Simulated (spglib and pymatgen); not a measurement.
Total pair distribution g(r) of the ideal crystal, all pairs weighted alike, broadened by a Gaussian of σ = 0.08 Å:

| r (Å) | g(r) |
|---|---|
| 2.1 | 0.00 |
| 2.2 | 0.15 |
| 2.3 | 1.73 |
| 2.4 | 4.29 |
| 2.5 | 2.26 |
| 2.6 | 0.67 |
| 2.7 | 1.55 |
| 2.8 | 1.18 |
| 2.9 | 0.20 |
| 3.0 | 0.29 |
| 3.1 | 1.62 |
| 3.2 | 2.94 |
| 3.3 | 2.66 |
| 3.4 | 0.86 |
| 3.5 | 0.25 |
| 3.6 | 0.81 |
| 3.7 | 0.74 |
| 3.8 | 0.14 |
| 3.9 | 0.01 |
| 4.0 | 0.00 |
| 4.1 | 0.00 |
| 4.2 | 0.00 |
| 4.3 | 0.02 |
| 4.4 | 0.50 |
| 4.5 | 2.77 |
| 4.6 | 3.32 |
| 4.7 | 1.74 |
| 4.8 | 2.00 |
| 4.9 | 1.19 |
| 5.0 | 0.75 |
| 5.1 | 0.94 |
| 5.2 | 0.31 |
| 5.3 | 0.14 |
| 5.4 | 0.83 |
| 5.5 | 1.23 |
| 5.6 | 0.75 |
| 5.7 | 0.80 |
| 5.8 | 0.48 |
| 5.9 | 1.30 |
| 6.0 | 2.28 |

Question: Which structure gives this pair distribution?
(A) Ho(SiRh)2, I4/mmm (No. 139), a = b = 4.0291 Å, c = 9.9235 Å, α = β = γ = 90.00°
(B) HoSi2Rh3, P6/mmm (No. 191), a = b = 5.4751 Å, c = 3.6477 Å, α = β = 90.00°, γ = 120.00°
(C) HoSiRh, Pnma (No. 62), a = 6.8503 Å, b = 4.2201 Å, c = 7.3420 Å, α = β = γ = 90.00°

Answer: B, HoSi2Rh3, P6/mmm (No. 191), a = b = 5.4751 Å, c = 3.6477 Å, α = β = 90.00°, γ = 120.00°

Other candidates: Ho(SiRh)2, DFT-relaxed, Materials Project mp-3895; HoSiRh, DFT-relaxed, Materials Project mp-20675.

Coordinates from mp-571071 of the Materials Project (computed, not measured). Analysis: spglib and pymatgen, 0.01 Å.
